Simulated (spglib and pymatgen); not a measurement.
A powder of TiGa₅Co is tetragonal.

Simulated powder pattern, Mo Kα, λ = 0.71073 Å (kinematic, ideal powder, no thermal factors, no anomalous dispersion; the 18 strongest lines at most, above 1 %, up to 2θ = 45°):

```tsv
2θ (°)	I/Imax (%)
11.94	15
14.33	7.2
15.68	20
19.05	12
19.17	100
20.32	54
23.64	4.9
23.92	8.9
25.50	4.9
28.00	15
28.90	18
32.82	8.5
33.04	4.4
34.84	7.3
34.91	30
35.24	10
38.91	4.5
41.32	5.1
```

**Question.** Index the lines and give the lattice centring and cell parameters.

**Answer.** Centring P, a = b = 4.029 Å, c = 6.442 Å, α = β = γ = 90.00°. Lines: 11.94° (101), 14.33° (110), 15.68° (111), 19.05° (003), 19.17° (112), 20.32° (200), 23.64° (211), 23.92° (113), 25.50° (004), 28.00° (203), 28.90° (220), 32.82° (204), 33.04° (311), 34.84° (223), 34.91° (312), 35.24° (115), 38.91° (224), 41.32° (400). The structure behind the pattern has space group P4/mmm (No. 123); the lines alone need not fix it.

Coordinates from mp-1025229 of the Materials Project (computed, not measured). Analysis: spglib and pymatgen, 0.01 Å.
